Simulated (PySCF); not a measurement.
Gas-phase reaction: PH₃ + 3 H₂O → HPO₃ + 4 H₂

Computed with PySCF and rigid-rotor harmonic-oscillator thermochemistry at 1 bar. † marks an energy on the PBE0/def2-TZVP geometry and frequencies; other levels use their own. MP2 and CCSD(T) freeze the core. 6-31G* has spherical d functions here. All species are closed-shell singlets. B3LYP is the form with VWN-RPA correlation. HPO₃: computed as isolated molecules; such fragments, hydroxides, amides, oligomers or adducts are transient or little studied in the gas. MP2 isn't extrapolated to the basis-set limit. CCSD(T) isn't extrapolated to the basis-set limit.

| level | ΔH°(298 K), kJ |
|---|---|
| B3LYP/6-31G* | ? |
| B3LYP/def2-TZVP† | -4 |
| CCSD(T)/def2-TZVPP† | ? |
| MP2/def2-TZVPP† | -4 |
| PBE/def2-SVP | ? |
| PBE0/def2-SVP† | ? |
| PBE0/def2-TZVP | 23 |
| ωB97X-V/def2-TZVP† | -1 |

Task: Some entries are withheld; supply them.

Result: 
- B3LYP/6-31G*, ΔH°(298 K), kJ: -18
- CCSD(T)/def2-TZVPP†, ΔH°(298 K), kJ: 28
- PBE/def2-SVP, ΔH°(298 K), kJ: 48
- PBE0/def2-SVP†, ΔH°(298 K), kJ: 107
